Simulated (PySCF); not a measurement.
All values below come from ωB97X-D3(BJ)/def2-TZVP // PBE0-D3(BJ)/def2-TZVP (PySCF). Isolated molecules, 0 K electronic values unless said otherwise. Delta-SCF ions had no search for a lower state. Excitations are Tamm–Dancoff values on a coarser integration grid. The basis has no diffuse functions, so Rydberg states are missing or too high.

Reference species (SMILES): `C=[SiH]C#CC` (neutral, multiplicity 1).

```yaml
HOMO: -8.40 eV
T1 excitation (TDA): 2.74 eV
brightest of the four lowest singlets (TDA): 5.12 eV
vertical ionisation energy (Delta-SCF): 8.09 eV
```

After one change: the HOMO falls by 0.52 eV; the T1 excitation (TDA) increases by 0.30 eV; the brightest of the four lowest singlets (TDA) rises by 0.43 eV; the vertical ionisation energy (Delta-SCF) rises by 0.61 eV.

**Question.** Name the change that produced these shifts. The new species is one of these.
(A) `C=[SiH]C=O` (C–Si–C–O torsion 0°)
(B) `C=[SiH]C`
(C) `C=[SiH]Br`
(D) `C=[SiH]C#N`

**Answer.** C, `C=[SiH]Br`
